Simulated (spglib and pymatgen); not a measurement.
**LiMg in P4/mmm**

```cif
data_LiMg
_chemical_formula_sum 'Li1 Mg1'
_space_group_name_H-M_alt 'P4/mmm'
_space_group_IT_number 123
_space_group_name_Hall '-P 4 2'
_cell_length_a 3.37819
_cell_length_b 3.37819
_cell_length_c 3.55261
_cell_angle_alpha 90.000
_cell_angle_beta 90.000
_cell_angle_gamma 90.000
loop_
_atom_site_label
_atom_site_type_symbol
_atom_site_symmetry_multiplicity
_atom_site_Wyckoff_symbol
_atom_site_fract_x
_atom_site_fract_y
_atom_site_fract_z
_atom_site_occupancy
Li1 Li 1 a 0.00000 0.00000 0.00000 1
Mg1 Mg 1 d 0.50000 0.50000 0.50000 1
```

### Question
Do the factor-group analysis of the Γ-point phonons.

### Answer
Point group 4/mmm, 2 atoms in the primitive cell, 6 modes. Γ = 2A2u + 2Eu. Acoustic: A2u + Eu. IR active: A2u + Eu. Raman active: none. Silent: none. (Labels as in phonopy's character tables, standard setting.)

Coordinates from mp-1094673 of the Materials Project (computed, not measured). (spglib and pymatgen; tolerance 0.01 Å.)
